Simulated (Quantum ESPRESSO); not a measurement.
**Parameter sweep on SiRu (P2_13, 8 atoms in the cell)**

```
SiRu
1.0
    4.74674     0.00000     0.00000
    0.00000     4.74674     0.00000
    0.00000     0.00000     4.74674
Si Ru
4 4
Direct
  0.16242   0.33758   0.66242
  0.33758   0.66242   0.16242
  0.66242   0.16242   0.33758
  0.83758   0.83758   0.83758
  0.87059   0.62941   0.37059
  0.62941   0.37059   0.87059
  0.37059   0.87059   0.62941
  0.12941   0.12941   0.12941
```

Base run A: PBEsol, GBRV 1.5 ultrasoft (PBESOL) pseudopotentials in Quantum ESPRESSO 7.5, self-consistent single point.

Its settings: ecutwfc = 40 Ry; ecutrho = 320 Ry; occupations = smearing; smearing = fermi-dirac; degauss = 0.000734986 Ry; potentials = {Si: si_pbesol_v1.uspp.F.UPF, Ru: ru_pbesol_v1.2.uspp.F.UPF}; K_POINTS = automatic 5 5 5 0 0 0; conv_thr = 1e-11 Ry.

The starting cell comes from a database of computed structures (which also holds hypothetical and non-ambient phases and stackings), without a prior relaxation at this level. Its lattice was rescaled by a random factor within 2.5 % of one. Spin polarisation is off. In the base run, with a pressure of about -8 GPa the cell is away from its equilibrium volume at this level.

ΔF is the free energy per atom less that of run A. A dash stands where there is no value to compare (another energy zero or no entropy term, no result, no spin, no clean gap, or a mesh too coarse for one). 

| run | change | ΔF (meV/atom) | pressure (GPa) | largest force (eV/Å) | gap on the mesh (eV) |
|---|---|---|---|---|---|
| A | base | 0.00 | -8.43 | 0.114 | 0.253 |
| B | smearing: fermi-dirac → methfessel-paxton; degauss: 0.000734986 Ry → 0.02205 Ry | 2.7 | -8.49 | 0.129 | – |
| C | occupations: smearing → tetrahedra_opt; smearing: fermi-dirac → default; degauss: 0.000734986 Ry → default | 0.00 | -8.43 | 0.114 | 0.253 |
| D | occupations: smearing → fixed; smearing: fermi-dirac → default; degauss: 0.000734986 Ry → default; nbnd: default → 42 | 0.00 | -8.43 | 0.114 | 0.253 |

Run B against A: The free energy rises by 2.7 meV/atom, the pressure hardly changes (-8.43 to -8.49 GPa) and the largest force goes from 0.114 to 0.129 eV/Å.

Run D against A: The free energy is nearly the same (within 1 meV/atom), the pressure stays at -8.43 GPa, the largest force stays at 0.114 eV/Å and the gap on the mesh stays at 0.253 eV.

Run C against A: The free energy is nearly the same (within 1 meV/atom), the pressure stays at -8.43 GPa, the largest force stays at 0.114 eV/Å and the gap on the mesh stays at 0.253 eV.
